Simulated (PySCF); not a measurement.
Gas-phase reaction: 2 C2H3 (vinyl) + C4H10 (n-butane) = 4 C2H4

Energies from PySCF, thermal terms from the rigid-rotor harmonic-oscillator model, ideal gas at 1 bar. Table values come from the NASA 1993 polynomials. † marks an energy on the PBE0/def2-TZVP geometry and frequencies; other levels use their own. Open shells (unrestricted): C2H3 (vinyl) (multiplicity 2); the rest are closed-shell singlets. The table's entry may be an old estimate for C2H3 (vinyl) (not checked at source).

PBE/def2-SVP gives ΔH°(298 K) = -219.2 kJ.

Question: What does M06-2X/def2-TZVP† give, and where does the table lie?

Answer: M06-2X/def2-TZVP†: -242.6 kJ. Table: -263.7 kJ.
